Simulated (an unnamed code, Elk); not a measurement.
## Bonding as seen by X-rays: CoAgS2

The structure of CoAgS2 used here is made up (a known structure type with other elements) and was relaxed beforehand with PBE. The aim is the Fourier transform of its all-electron density, F(hkl), set beside the sum over free spherical atoms that refinements use.

Calculated with Elk 11.2.3 (patched build); DFT, PBE, all-electron APW+lo, Dirac cores, scalar-relativistic bands, static density, no spin.

The structure was built from a prototype and need not be the compound's stable phase.

### 1. The structure

It takes space group R-3m (No. 166, trigonal). Conventional cell: a = 3.375 Å, b = 3.375 Å, c = 21.222 Å, α = 90.00°, β = 90.00°, γ = 120.00°. Nearest to Ag lie 2 S at 2.40 Å. Nearest to Co lie 6 S at 2.25 Å. Nearest to S lie 3 Co at 2.25 Å and 1 Ag at 2.40 Å. Farther neighbours and most contacts between anions are not listed.

Structure file:

```cif
data_structure
_symmetry_space_group_name_H-M 'P 1'
_symmetry_Int_Tables_number 1
_cell_length_a 3.3746
_cell_length_b 3.3746
_cell_length_c 7.3372
_cell_angle_alpha 76.708
_cell_angle_beta 76.708
_cell_angle_gamma 59.997
_cell_volume 69.76
loop_
_atom_site_label
_atom_site_type_symbol
_atom_site_fract_x
_atom_site_fract_y
_atom_site_fract_z
_atom_site_occupancy
Ag1 Ag 0.00000 0.00000 0.00000 1
Co2 Co 0.50000 0.50000 0.50000 1
S3 S 0.88667 0.88667 0.33996 1
S4 S 0.11333 0.11333 0.66004 1
```

### 2. Ground state and structure factors

An all-electron density is needed, since X-rays see the cores too. Task 0 finds the density and task 195 Fourier-transforms it; tshift is off so that phases refer to the origin typed.

Input file elk.in:

```
tasks
  0
  195

xctype
  20

spinpol
  .false.

rgkmax
  7.0

gmaxvr
  14.0

lmaxo
  7

lmaxapw
  8

swidth
  0.002

tshift
  .false.

ramdisk
  .false.

hmaxvr
  5.5

maxscl
  120

epspot
  1e-06

sppath
  './'

avec
  5.29243741110 -3.18843861471 1.57858760655
  5.29243741110 3.18843861471 1.57858760655
  -0.29340305773 0.00000000000 13.86216442402

atoms
  3
  'Ag.in'
  1
  0.0000000000 0.0000000000 -0.0000000000   0.000000 0.000000 0.000000
  'Co.in'
  1
  0.5000000000 0.5000000000 0.5000000000   0.000000 0.000000 0.000000
  'S.in'
  2
  0.8866674140 0.8866674140 0.3399610485   0.000000 0.000000 0.000000
  0.1133325860 0.1133325860 0.6600389515   0.000000 0.000000 0.000000

ngridk
  8 8 8
```

Started as:

```sh
$ OMP_NUM_THREADS=4 elk
```

Numbers of over 12 decimals in the logs are rounded to 6 here.

What it wrote:

```text
┌─────────────────────────┐
│ Elk code version 11.2.3 │
└─────────────────────────┘

All units are atomic (Hartree, Bohr, etc.)

┌─────────────────────────────────────────────────┐
│ Ground-state run starting from atomic densities │
└─────────────────────────────────────────────────┘

Lattice vectors :
   5.292437411      -3.188438615       1.578587607
   5.292437411       3.188438615       1.578587607
 -0.2934030577       0.000000000       13.86216442

Reciprocal lattice vectors :
  0.5898763596     -0.9853075543      0.1248517348E-01
  0.5898763596      0.9853075543      0.1248517348E-01
 -0.1343472032      0.5281407484E-17  0.4504179316

Unit cell volume      :    470.7908169
Brillouin zone volume :   0.5268798892

Muffin-tin inner radius fraction :   0.1000000000E-01

Nuclei treated as point charges

Species : 1 (Ag)
 parameters loaded from : Ag.in
 name : silver
 nuclear charge    :   -47.00000000
 electronic charge :    47.00000000
 atomic mass :    196631.6998
 muffin-tin radius :    2.533427042
 number of radial points in muffin-tin :   1193
 inner part over the whole radius :   0.9943711018E-02
 number on inner part of muffin-tin    :    849
 approximate nuclear radius :   0.8648227117E-04
 number of mesh points to nuclear radius :    426
 atomic positions (lattice), magnetic fields (Cartesian) :
  1 :   0.00000000  0.00000000  0.00000000    0.00000000  0.00000000  0.00000000

Species : 2 (Co)
 parameters loaded from : Co.in
 name : cobalt
 nuclear charge    :   -27.00000000
 electronic charge :    27.00000000
 atomic mass :    107428.6517
 muffin-tin radius :    2.195570022
 number of radial points in muffin-tin :    993
 inner part over the whole radius :   0.9946233512E-02
 number on inner part of muffin-tin    :    699
 approximate nuclear radius :   0.7243775530E-04
 number of mesh points to nuclear radius :    335
 atomic positions (lattice), magnetic fields (Cartesian) :
  1 :   0.50000000  0.50000000  0.50000000    0.00000000  0.00000000  0.00000000

Species : 3 (S)
 parameters loaded from : S.in
 name : sulphur
 nuclear charge    :   -16.00000000
 electronic charge :    16.00000000
 atomic mass :    58450.91931
 muffin-tin radius :    1.961073113
 number of radial points in muffin-tin :    793
 inner part over the whole radius :   0.9854562183E-02
 number on inner part of muffin-tin    :    552
 approximate nuclear radius :   0.6195814986E-04
 number of mesh points to nuclear radius :    252
 atomic positions (lattice), magnetic fields (Cartesian) :
  1 :  -0.11333259 -0.11333259  0.33996105    0.00000000  0.00000000  0.00000000
  2 :   0.11333259  0.11333259 -0.33996105    0.00000000  0.00000000  0.00000000

Total number of atoms per unit cell :    4
Total muffin-tin volume :    175.6267629
 ratio of muffin-tin to unit cell volume :   0.3730462800

Spin treatment :
 spin-unpolarised

Number of Bravais lattice symmetries :    4
Number of crystal symmetries         :    4
Crystal has inversion symmetry
Real symmetric eigensolver will be used

k-point grid :      8     8     8
k-point offset :    0.000000000       0.000000000       0.000000000
k-point set is reduced with full crystal symmetry group
Total number of k-points :      150

Muffin-tin radius times maximum |G+k| :    7.000000000
 using average radius
Maximum |G+k| for APW functions       :    3.236566435
Maximum (1/2)|G+k|²                   :    5.237681144
Maximum |G| for potential and density :    14.00000000
Constant for pseudocharge density :    9
 order of it for each species :   16  16  16
 order of it for pair densities of each species (exact exchange by exxq0 0: 17) :   13  10   7
Radial integration step length :    1

G-vector grid sizes :     30    30    63
Number of G-vectors :    21855

Maximum angular momentum used for
 APW functions            :    8
 outer part of muffin-tin :    7
 inner part of muffin-tin :    2

Total nuclear charge    :   -106.0000000
Total core charge       :    60.00000000
Total valence charge    :    46.00000000
[...]
Density of states at Fermi energy :    48.88784154
 (states/Hartree/unit cell)

Estimated indirect band gap :   0.1712779634E-02
 from k-point 70 to k-point 37
Estimated direct band gap   :   0.1318713858E-01
 at k-point 137

Charges :
 core                        :    60.00000000
 valence                     :    46.00000000
 interstitial                :    6.703557470
 muffin-tins (core leakage)
  species : 1 (Ag)
   atom 1                    :    44.88294441     ( -0.3288160784E-06)
  species : 2 (Co)
   atom 1                    :    26.86313222     (  0.1371527882E-02)
  species : 3 (S)
[...]
total in muffin-tins        :    99.29644253
 total calculated charge     :    105.9965496
 total charge                :    106.0000000
 error                       :   0.3450445647E-02

RMS change in Kohn-Sham potential (target) :   0.6380738332     (  0.1000000000E-05)
Absolute change in total energy (target)   :   0.7372126869     (  0.1000000000E-03)

[... loops 3 to 17 left out ...]

┌──────────────────┐
│ Loop number : 18 │
└──────────────────┘

Energies :
 Fermi                       :     0.221360
 sum of occupied eigenvalues :     -4435.6506181384
 electron kinetic            :      7779.2356250371
 core electron kinetic       :      7421.3206571309
 Coulomb                     :     -15027.955615754
 Coulomb potential           :     -11876.010823840
 nuclear-nuclear             :     -901.92125301818
 electron-nuclear            :     -16397.213440439
 Hartree                     :      2271.1790777027
 Madelung                    :     -9089.9502038342
 xc potential                :     -338.87541933547
 exchange                    :     -255.42818239102
 correlation                 :     -5.066516
 electron entropic           :    -0.20785456525451E-04
 total energy                :     -7509.2147094649

Density of states at Fermi energy :   0.7495314844
 (states/Hartree/unit cell)

Estimated indirect band gap :   0.1924219391E-01
 from k-point 135 to k-point 55
Estimated direct band gap   :   0.2866054992E-01
 at k-point 55

Charges :
 core                        :    60.00000000
 valence                     :    46.00000000
 interstitial                :    6.746961182
 muffin-tins (core leakage)
  species : 1 (Ag)
[...]
species : 2 (Co)
[...]
species : 3 (S)
[...]
total in muffin-tins        :    99.25303882
 total calculated charge     :    105.9966064
 total charge                :    106.0000000
 error                       :   0.3393619727E-02

RMS change in Kohn-Sham potential (target) :   0.3423862607E-06 (  0.1000000000E-05)
Absolute change in total energy (target)   :   0.9956826943E-05 (  0.1000000000E-03)

Convergence targets achieved

┌──────────────────┐
│ Loop number : 19 │
└──────────────────┘

Energies :
 Fermi                       :     0.221360
 sum of occupied eigenvalues :     -4435.6506185402
 electron kinetic            :      7779.2356232506
 core electron kinetic       :      7421.3206550737
 Coulomb                     :     -15027.955616221
 Coulomb potential           :     -11876.010823926
 nuclear-nuclear             :     -901.92125301818
 electron-nuclear            :     -16397.213441189
 Hartree                     :      2271.1790779866
 Madelung                    :     -9089.9502042580
 xc potential                :     -338.87541786498
 exchange                    :     -255.42818233677
 correlation                 :     -5.066516
 electron entropic           :    -0.20785429070790E-04
 total energy                :     -7509.2147116666

Density of states at Fermi energy :   0.7495303773
 (states/Hartree/unit cell)

Estimated indirect band gap :   0.1924219935E-01
 from k-point 135 to k-point 55
Estimated direct band gap   :   0.2866055885E-01
 at k-point 55

Charges :
 core                        :    60.00000000
 valence                     :    46.00000000
 interstitial                :    6.746961339
 muffin-tins (core leakage)
  species : 1 (Ag)
[...]
species : 2 (Co)
   atom 1                    :    25.90241897     (  0.1363510641E-02)
  species : 3 (S)
   atom 1                    :    13.78389418     (  0.3427431874E-03)
   atom 2                    :    13.78389418     (  0.3427431874E-03)
 total in muffin-tins        :    99.25303866
 total calculated charge     :    105.9966064
 total charge                :    106.0000000
 error                       :   0.3393619818E-02

┌──────────────────────────────┐
│ Self-consistent loop stopped │
└──────────────────────────────┘

Warning : the lowest level lies among the core levels :   -3.152088491      -3.270195669

Warning : core states of species 2 leak from the muffin-tin :   0.1363510641E-02

Warning : core states of species 3 leak from the muffin-tin :   0.3427431874E-03

Wrote STATE.OUT
```

The job ended after 39 s (4 threads of AMD EPYC 9B45 (Zen 5), shared host; peak memory 0.18 GiB).

SFACRHO.OUT:

```text

h k l indices transformed by vhmat matrix:
   1.000000000       0.000000000       0.000000000    
   0.000000000       1.000000000       0.000000000    
   0.000000000       0.000000000       1.000000000    

      h      k      l  multipl.   |H|            Re(F)            Im(F)           |F|

      0      0      0      1   0.0000000       106.00000     -0.26105249E-16   106.00000    
      0      0     -1      2  0.47002711       3.2544640     -0.13067070E-13   3.2544640    
      0      0      2      2  0.94005422       53.921178     -0.26134140E-13   53.921178    
      1      1      1      2   1.1484192       35.568072      0.11433686E-13   35.568072    
      1      0      0      4   1.1484516       35.564505      0.65335351E-14   35.564505    
     -1     -1      0      2   1.1800169       64.889868      0.49001513E-14   64.889868    
      0      1      1      4   1.1800920       64.894484     -0.24500756E-13   64.894484    
      0      1     -1      4   1.2988902       37.885823      0.11025340E-13   37.885823    
     -1     -1     -2      2   1.2989012       37.887993      0.47368129E-13   37.887993    
      1      1     -1      2   1.3812546      -3.3723495     -0.19600605E-13   3.3723495    
      0      1      2      4   1.3813559      -3.3747751      0.40017902E-13   3.3747751    
      0      0      3      2   1.4100813       38.135050      0.43693016E-13   38.135050    
      0     -1      2      4   1.5802347       21.574475      0.26134140E-13   21.574475    
     -1     -1     -3      2   1.5802763       21.569673     -0.47368129E-13   21.569673    
      1      1     -2      2   1.6926723       70.265483      0.34301059E-13   70.265483    
      0     -1     -3      4   1.6927853       70.261565      0.43284670E-13   70.261565    
      0      0     -4      2   1.8801084       39.461191      0.40834594E-13   39.461191    
      0      1     -3      4   1.9362382       62.917239      0.19600605E-13   62.917239
```

Elk indexes on the primitive cell of elk.in and gives |H| = 4π sin θ/λ in inverse bohr. Below, one row stands for each form hkl of the conventional cell (m members, Friedel mates merged), F is for one primitive cell and the density is static (no thermal factor). Free-atom factors are Waasmaier and Kirfel's, and R is Σm||F|−|F'||/Σm|F|.

```csv
hkl,m,sin θ/λ (Å⁻¹),"abs F, DFT",neutral atoms,diff.
003,2,0.071,3.255,3.525,-0.270
006,2,0.141,53.921,53.918,+0.003
101,6,0.173,35.568,35.731,-0.163
012,6,0.177,64.890,64.843,+0.047
104,6,0.195,37.886,38.186,-0.301
015,6,0.208,3.372,3.065,+0.307
009,2,0.212,38.135,38.178,-0.043
107,6,0.238,21.575,21.588,-0.014
018,6,0.255,70.266,70.525,-0.259
0 0 12,2,0.283,39.461,39.759,-0.297
1 0 10,6,0.291,62.917,63.177,-0.259
110,6,0.296,68.316,68.631,-0.315
113,12,0.305,5.167,5.002,+0.165
0 1 11,6,0.310,14.954,14.880,+0.073
116,12,0.328,40.162,40.409,-0.247
021,6,0.343,26.839,26.697,+0.142
202,6,0.345,48.617,48.881,-0.265
1 0 13,6,0.351,2.563,2.730,-0.167
0 0 15,2,0.353,8.961,8.549,+0.413
024,6,0.355,29.730,29.750,-0.021
205,6,0.362,1.330,1.480,-0.150
119,12,0.364,29.892,29.840,+0.052
```

### 3. The highest occupied states alone

An energy window below the Fermi level keeps the highest occupied states, to see at which angles they scatter; shallow core shells can lie inside it and anion s states outside. No new self-consistency is needed.

elk.in, as its differences from that of step 2:

```diff
@@ -1,3 +1,2 @@
 tasks
-  0
   195
@@ -40,2 +39,5 @@
 
+wsfac
+  -0.146130 0.521360
+
 sppath
```

Started as:

```sh
$ OMP_NUM_THREADS=4 elk
```

What it wrote:

```text
┌─────────────────────────────────┐
│ Elk code version 11.2.3 started │
└─────────────────────────────────┘

Info(readinput): the functional depends on the density's gradient
 muffin-tin radial points multiplied by    2.00000
 (not where nrmtscf is given)

┌────────────────────┐
│ Current task : 195 │
└────────────────────┘
Info(checkmt): changed muffin-tin radius of species 1 (Ag) from   2.6000 to   2.5334
Info(checkmt): changed muffin-tin radius of species 2 (Co) from   2.4000 to   2.1956
Info(checkmt): changed muffin-tin radius of species 3 (S) from   2.2000 to   1.9611

Info(sfacrho): density structure factors written to SFACRHO.OUT

 Energy window :  -0.1461300000      0.5213600000

┌──────────────────┐
│ Elk code stopped │
└──────────────────┘
```

The job ended after 4.2 s (4 threads; peak memory 0.17 GiB).

States within 10 eV below the Fermi level hold 28.00 electrons; any levels below the window count with the cores. Their amplitudes can exceed the total, where window and core parts have opposite phase:

```csv
hkl,sin θ/λ (Å⁻¹),"abs F, window","abs F, all"
003,0.071,1.989,3.255
006,0.141,11.452,53.921
101,0.173,2.759,35.568
012,0.177,11.685,64.890
104,0.195,7.875,37.886
015,0.208,1.784,3.372
009,0.212,1.989,38.135
107,0.238,0.084,21.575
018,0.255,7.868,70.266
0 0 12,0.283,5.755,39.461
```

[end of part 1 of 2]

[Logs are printed without paths, hosts, clocks, repeated set-up lines and the standing remarks that a program may print on its own settings, such as how far it seeks lower states.]

[Hosts, paths, dates, database ids (printed as entryN), source tags and the programs' standing remarks are cut or masked in the printed files.]
